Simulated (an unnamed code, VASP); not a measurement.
# Si (Silicon) in two plane-wave programs, part 2 of 2

One calculation is typed for both programs; each brings its own data sets and cutoff. How far apart do they land?

VASP 6.6.1 and the unnamed code.

So far: The starting structure; VASP: relaxation of cell and atoms, PBEsol; the unnamed code: relaxation of cell and atoms, PBEsol.

## (4) Side by side

Known differences besides the PAW data sets themselves: both relaxations stop at a tolerance, which leaves soft axes loose, and VASP keeps its plane-wave basis; the cutoff is 420 eV in the unnamed code and 450 eV in VASP; the unnamed code makes its cores anew for this functional, VASP keeps those of its PBE data sets; VASP leaves aspherical gradient terms in its spheres out (LASPH is not set), the unnamed code keeps them; the unnamed code adds a Pulay correction to the stress that steers its cell, VASP none. Total energies have different zeros and are not compared.

The two programs side by side:

| quantity | unnamed code | VASP | difference |
| --- | --- | --- | --- |
| volume (Å³) | 40.09 | 40.15 | -0.14 % |
| edge a after relaxation, in the typed setting (Å) | 3.842 | 3.844 | -0.05 % |

The walks stopped with 0.03 GPa left in the unnamed code and 0.00 GPa in VASP; each walk ends within a tolerance, so the volume difference is uncertain by about these residues over the bulk modulus, most in soft cells.

## (5) VASP: relaxation of cell and atoms, PBE

The relaxed volume is the usual yardstick between codes: its relative difference is about their pressure difference at one cell divided by the bulk modulus. The cell compared in this pair holds 40.88 Å³, against 40.05 Å³ for the pair before.

Input file INCAR:

```
SYSTEM = Si
PREC = Accurate
ENCUT = 450
EDIFF = 1E-07
NELM = 100
ISMEAR = 0
SIGMA = 0.03
LREAL = .FALSE.
ALGO = Normal
GGA = PE
NBANDS = 10
LORBIT = 11
LWAVE = .FALSE.
LCHARG = .FALSE.
KPAR = 8
IBRION = 2
NSW = 50
ISIF = 3
EDIFFG = -0.002
```

Input file POSCAR:

```
Si
1.0
    0.0000000000      2.7342391359      2.7342391359
    2.7342391359      0.0000000000      2.7342391359
    2.7342391359      2.7342391359      0.0000000000
Si
2
Direct
    0.7500000000      0.7500000000      0.7500000000
    0.5000000000      0.5000000000      0.5000000000
```

Input file KPOINTS:

```
Automatic mesh
0
Gamma
10 10 10
0 0 0
```

Potentials, in the order of the species: Si (PBE family, release 64).

Started as:

```
$ mpirun -np 8 vasp_std
```

Numbers of over 12 decimals in the logs are rounded to 6 here.

The program printed:

```text
[banner, memory and clock lines left out]
running    8 mpi-ranks, on    1 nodes
[...]
[... a notice as in an earlier step ...]

 LDA part: xc-table for (Slater+PW92), standard interpolation
 POSCAR, INCAR and KPOINTS ok, starting setup
[...]
entering main loop
       N       E                     dE             d eps       ncg     rms          rms(c)
DAV:   1     0.784921789093E+01    0.78492E+01   -0.31448E+03   940   0.578E+02
DAV:   2    -0.105284759362E+02   -0.18378E+02   -0.17668E+02  1368   0.852E+01
DAV:   3    -0.110139335010E+02   -0.48546E+00   -0.48465E+00  1158   0.128E+01
DAV:   4    -0.110174842380E+02   -0.35507E-02   -0.35504E-02  1222   0.140E+00
[...]
DAV:  11    -0.108492326546E+02   -0.45888E-06   -0.14764E-06  1200   0.692E-03    0.281E-03
DAV:  12    -0.108492329016E+02   -0.24696E-06   -0.45386E-07  1004   0.440E-03    0.879E-04
DAV:  13    -0.108492329107E+02   -0.91599E-08   -0.26870E-09   560   0.378E-04
   1 F= -.10849233E+02 E0= -.10849233E+02  d E =-.108492E+02
[...]
reached required accuracy - stopping structural energy minimisation
```

OUTCAR, selected parts (step 5):

```text
  Total        0.0011913      0.0011913      0.0011913      0.0000000      0.0000000      0.0000000
  in kB        0.0466854      0.0466854      0.0466854      0.0000000      0.0000000      0.0000000
  external PRESSURE =       0.0466854 kB  Pullay stress =       0.0000000 kB

 POSITION                                       TOTAL-FORCE (eV/Angst)
 -----------------------------------------------------------------------------------
      4.10136      4.10136      4.10136         0.000000      0.000000     -0.000000
      2.73424      2.73424      2.73424        -0.000000     -0.000000      0.000000
 -----------------------------------------------------------------------------------
    total drift:                                0.000000      0.000000     -0.000000

  FREE ENERGIE OF THE ION-ELECTRON SYSTEM (eV)
  ---------------------------------------------------
  free  energy   TOTEN  =       -10.8492329107 eV

  energy  without entropy=      -10.8492329107  energy(sigma->0) =      -10.84923291

[... 2 parts as in an earlier step ...]

[... 2 further parts left out ...]
[key lines of the parts left out:]
E-fermi :   5.7406
```

## (6) the unnamed code: relaxation of cell and atoms, PBE

The same cell, functional, mesh and smearing now go to the unnamed code, which takes its cutoff from its data sets.

The cell comes out of the VASP series on this material, whose earlier steps may have relaxed, scaled or displaced it; both programs get it as it stands.

Input file input.yaml:

```yaml
crystal:
  lattice:
    - [0.0, 2.7342391359, 2.7342391359]
    - [2.7342391359, 0.0, 2.7342391359]
    - [2.7342391359, 2.7342391359, 0.0]
  atoms:
    - { symbol: Si, position: [0.75, 0.75, 0.75] }
    - { symbol: Si, position: [0.5, 0.5, 0.5] }
hamiltonian:
  xc: pbe
  pseudopotentials: { kind: paw }
kpoints:
  mp_grid: { grid: [10, 10, 10] }
scf:
  occupations: { method: gaussian, width: 0.03 }
relax:
  f_tol: 0.01
  max_steps: 60
  cell: { stress_tol: 0.05 }
output:
  forces: true
  stress: true
```

Started as:

```
$ dft run input.yaml --threads 4 --pin off --max-ram 9216MiB --backend cpu --events-out ev --progress --plain --runs-dir out
```

The program printed:

```text
[...]
Crystal: 2 atoms, lattice volume = 40.883 Å³
Basis set: ecut = 420 eV, 821 PW (Γ), exchange–correlation on 54×54×54 points (8 copies of the dense FFT grid, shifted against one another)
Bands: 8, of which v1, the nominal top of the filled ones, is band 4 counted from 1 (3 counted from 0)
Symmetry: 48 space group operations
[...]
k-points: 47 of 1000
[...]
-0.000000       0.020012      -0.000000
       -0.000000      -0.000000       0.020012
  P = ⅓ Tr σ = 0.0200 GPa (0.200 kbar)
--- Relaxed structure (2 steps of the walk, 2 accepted, 1 SCFs on fresh bases) ---
[...]
cell:  # Å, volume = 40.9126 Å³
    - [0, 2.734906, 2.734906]
    - [2.734906, 0, 2.734906]
    - [2.734906, 2.734906, 0]
  atoms:
    - { symbol: Si, position: [0.75, 0.75, 0.75] }
    - { symbol: Si, position: [0.5, 0.5, 0.5] }
[key lines of the parts left out:]
SCF converged after 3 iterations
Free energy (F): -1271.619622 eV
Fermi energy:    6.313098 eV
```

The job ended after 1.5 s (4 threads of Arm Neoverse N1, shared host; peak memory 0.29 GiB; 4.8 s of CPU time).

## (7) Comparison

Both answers:

| quantity | unnamed code | VASP | difference |
| --- | --- | --- | --- |
| volume (Å³) | 40.91 | 40.88 | +0.07 % |
| edge a after relaxation, in the typed setting (Å) | 3.868 | 3.867 | +0.02 % |

The walks stopped with 0.02 GPa left in the unnamed code and 0.00 GPa in VASP; each walk ends within a tolerance, so the volume difference is uncertain by about these residues over the bulk modulus, most in soft cells.

## (8) Outcome

```
difference in volume (relaxation of cell and atoms, PBEsol) : -0.14 %
difference in volume (relaxation of cell and atoms, PBE)    : 0.073 %
```

The difference in volume is -0.14 % (relaxation of cell and atoms, PBEsol), within the 1.2 % picked in this series as the mark of a large difference, as far as the stopping tolerances let one tell. Differences of this kind measure data sets and numerical settings, not the functional's error against experiment.

[Lines on the potential files, build, host, timing and source positions are cut from VASP's logs without a mark.]

[Logs are printed without paths, hosts, clocks, repeated set-up lines and the standing remarks that a program may print on its own settings, such as how far it seeks lower states.]

[Hosts, paths, dates, database ids (printed as entryN), source tags and the programs' standing remarks are cut or masked in the printed files.]
